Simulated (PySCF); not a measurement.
Bonds broken one at a time in the series SiH2(OH)-X. Isolated molecules, 0 K electronic values unless said otherwise. One relaxed conformer stands for each flexible species; it need not be the lowest. Strings in code marks are SMILES.

Computed with B3LYP-D3(BJ)/def2-TZVP // PBE0-D4/def2-TZVP run with PySCF 2.14.0. B3LYP has the VWN-RPA correlation part, as in Gaussian. 

A: radical fragment (`[OH]`)
B: radical fragment (`O[SiH2][S]` (H–O–Si–S torsion 49°))
C: radical fragment (`[SiH2]Br`)
D: radical fragment (`[SiH2]([O])O` (O–Si–O–H torsion 179°))
E: radical fragment (`C[C]=O`)
F: radical fragment (`O=[C]O` (O–C–O–H torsion 0°))

**Question.** Which member has the highest highest occupied spin orbital?

**Answer.** E (-5.50 eV); next is C (-6.24 eV).
